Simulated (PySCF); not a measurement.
Gas-phase reaction: SiCl4 + 2 SiCl + O3 → 3 SiOCl2

Computed with PySCF (xtb for GFN2) and rigid-rotor harmonic-oscillator thermochemistry at 1 bar. † marks an energy on the PBE0/def2-TZVP geometry and frequencies; other levels use their own. CCSD(T) freezes the core. 6-31G* has spherical d functions here. Open shells (unrestricted): SiCl (multiplicity 2); the rest are closed-shell singlets. GFN2 has no spin-polarisation term. Spin-orbit splitting is ignored; it lowers the true energy and changes the entropy of SiCl. B3LYP is the form with VWN-RPA correlation. SiOCl2: computed as isolated molecules; such fragments, hydroxides, amides, oligomers or adducts are transient or little studied in the gas. CCSD(T) isn't extrapolated to the basis-set limit. Strong static correlation: O3. Warning, large T1 diagnostic: O3 (CCSD(T)/def2-SVP†, CCSD(T)/def2-TZVPP†).

```json
[
 {"level": "B3LYP/6-31G*", "ΔH°(298 K), kJ": "-1034"},
 {"level": "CCSD(T)/def2-SVP†", "ΔH°(298 K), kJ": "-1022"},
 {"level": "CCSD(T)/def2-TZVPP†", "ΔH°(298 K), kJ": "-1142"},
 {"level": "GFN2-xTB", "ΔH°(298 K), kJ": "[?]"},
 {"level": "HF/def2-TZVP†", "ΔH°(298 K), kJ": "[?]"},
 {"level": "PBE/def2-SVP", "ΔH°(298 K), kJ": "-980"},
 {"level": "PBE0/def2-SVP†", "ΔH°(298 K), kJ": "[?]"},
 {"level": "PBE0/def2-TZVP", "ΔH°(298 K), kJ": "-1112"},
 {"level": "ωB97X-V/def2-TZVP†", "ΔH°(298 K), kJ": "[?]"}
]
```

Task: Some entries are withheld; supply them.

Result: 
- GFN2-xTB, ΔH°(298 K), kJ: -1573
- HF/def2-TZVP†, ΔH°(298 K), kJ: -1170
- PBE0/def2-SVP†, ΔH°(298 K), kJ: -1016
- ωB97X-V/def2-TZVP†, ΔH°(298 K), kJ: -1147
